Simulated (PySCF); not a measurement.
Gas-phase reaction: 2 SnH2F2 + H2 + Cl2 → 2 SnH3Cl + 4 F

Method: PySCF energies (xtb for GFN2) plus ideal-gas RRHO corrections (1 bar). † marks an energy on the PBE0/def2-TZVP geometry and frequencies; other levels use their own. Open shells (unrestricted): F (multiplicity 2, electronic degeneracy 6); the rest are closed-shell singlets. GFN2 has no spin-polarisation term. Spin-orbit splitting is ignored; it lowers the true energy and changes the entropy of F. B3LYP is the form with VWN-RPA correlation. Sn: scalar-relativistic def2 core potential, no spin-orbit coupling. SnH2F2, SnH3Cl: computed as isolated molecules; such fragments, hydroxides, amides, oligomers or adducts are transient or little studied in the gas. The harmonic model lacks anharmonicity and excited electronic states, which grow with temperature; levels with a mode under 35 cm⁻¹ are left out.

ΔH° and ΔS° at 298 K: B3LYP/def2-TZVP† 1228 kJ, 257 J/K; GFN2-xTB 1113 kJ, 233 J/K; M06-2X/def2-TZVP† 1271 kJ, 257 J/K; PBE/def2-SVP 1265 kJ, 254 J/K; PBE0/def2-SVP† 1114 kJ, 257 J/K.

Task: With the heat capacities included, give log10 K (1 bar) at 1000, 1400, 1600, 1800, 2000 K from B3LYP/def2-TZVP†, GFN2-xTB, M06-2X/def2-TZVP†, PBE/def2-SVP, PBE0/def2-SVP†.

Result: 
```csv
T (K),B3LYP/def2-TZVP†,GFN2-xTB,M06-2X/def2-TZVP†,PBE/def2-SVP,PBE0/def2-SVP†
1000,-50.6,-46.0,-52.8,-52.7,-44.7
1400,-32.2,-29.4,-33.8,-33.7,-27.9
1600,-26.4,-24.2,-27.8,-27.8,-22.7
1800,-21.9,-20.1,-23.1,-23.1,-18.6
2000,-18.3,-16.9,-19.4,-19.4,-15.3
```
